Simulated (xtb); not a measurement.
Input for xtb: GFN2-xTB on C2H4O2 (SMILES CC(=O)O).

```
$ xtb mol.xyz --gfn 2 --sp --chrg 0 --uhf 0
8

C     -0.95910451    -0.09882523     0.04082564
C      0.47151755     0.32178760    -0.13195455
O      0.85200167     1.37721705    -0.56484560
O      1.32761280    -0.65118098     0.26645013
H     -1.61585100     0.70147439    -0.28659455
H     -1.15041072    -0.33689465     1.08806155
H     -1.15101632    -1.00279968    -0.53886189
H      2.22525053    -0.31077851     0.12691925
```

Problem. Give the final energy of this run.

Solution. -14.4595 hartree.
